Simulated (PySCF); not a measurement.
Gas-phase reaction: SiHCl₂ + HCl → SiH₂Cl + 2 Cl

Computed with PySCF and rigid-rotor harmonic-oscillator thermochemistry at 1 bar. † marks an energy on the PBE0/def2-TZVP geometry and frequencies; other levels use their own. CCSD(T) freezes the core. 6-31G* has spherical d functions here. Open shells (unrestricted): SiHCl₂ (multiplicity 2), SiH₂Cl (multiplicity 2), Cl (multiplicity 2, electronic degeneracy 6); the rest are closed-shell singlets. Spin-orbit splitting is ignored; it lowers the true energy and changes the entropy of Cl. SiHCl₂, SiH₂Cl: computed as isolated molecules; such fragments, hydroxides, amides, oligomers or adducts are transient or little studied in the gas. CCSD(T) isn't extrapolated to the basis-set limit; its ΔH°(298 K) is 448.3 kJ in def2-SVP and 492.2 kJ in def2-TZVPP. The harmonic model lacks anharmonicity and excited electronic states, which grow with temperature; levels with a mode under 35 cm⁻¹ are left out.

```json
[
 {"level": "CCSD(T)/def2-SVP†", "ΔE electronic, kJ": "450", "ΔH°(298 K), kJ": "448", "ΔS°(298 K), J/K": "115", "ΔG°(1800 K), kJ": "235"},
 {"level": "HF/6-31G*", "ΔE electronic, kJ": "317", "ΔH°(298 K), kJ": "315", "ΔS°(298 K), J/K": "116", "ΔG°(1800 K), kJ": "100"},
 {"level": "HF/def2-TZVP†", "ΔE electronic, kJ": "351", "ΔH°(298 K), kJ": "350", "ΔS°(298 K), J/K": "115", "ΔG°(1800 K), kJ": "136"},
 {"level": "M06-2X/def2-TZVP†", "ΔE electronic, kJ": "515", "ΔH°(298 K), kJ": "513", "ΔS°(298 K), J/K": "115", "ΔG°(1800 K), kJ": "299"},
 {"level": "PBE0/def2-QZVP†", "ΔE electronic, kJ": "516", "ΔH°(298 K), kJ": "514", "ΔS°(298 K), J/K": "115", "ΔG°(1800 K), kJ": "301"},
 {"level": "PBE0/def2-SVP†", "ΔE electronic, kJ": "498", "ΔH°(298 K), kJ": "497", "ΔS°(298 K), J/K": "115", "ΔG°(1800 K), kJ": "283"},
 {"level": "PBE0/def2-TZVP", "ΔE electronic, kJ": "513", "ΔH°(298 K), kJ": "511", "ΔS°(298 K), J/K": "115", "ΔG°(1800 K), kJ": "297"},
 {"level": "LDA/def2-TZVP†", "ΔE electronic, kJ": "610", "ΔH°(298 K), kJ": "608", "ΔS°(298 K), J/K": "115", "ΔG°(1800 K), kJ": "394"},
 {"level": "ωB97M-V/def2-TZVP†", "ΔE electronic, kJ": "520", "ΔH°(298 K), kJ": "518", "ΔS°(298 K), J/K": "115", "ΔG°(1800 K), kJ": "304"}
]
```
ΔH° is lowest at HF/6-31G* and highest at LDA/def2-TZVP†. No reference value is set beside these.
